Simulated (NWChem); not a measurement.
|  | SMILES | formula | geometry optimised at |
|---|---|---|---|
| A | FC(F)=C[SiH3] | C2H4F2Si | B3LYP/6-31G* (spherical d) |
| B | CC=C=CN | C4H7N | B3LYP/6-31G* (spherical d) |
| C | C=C[SiH](F)F | C2H4F2Si | B3LYP/6-31G* (spherical d) |
| D | F/C=C(/F)[SiH3] | C2H4F2Si | B3LYP/6-31G* (spherical d) |

### Question
Rank by dipole moment, lowest first, as NWChem gives it at r2SCAN/def2-TZVP. Flexible species stand in one conformer each, which need not be the lowest.

### Answer
D (0.22 D), A (0.80 D), B (1.08 D), C (2.18 D)
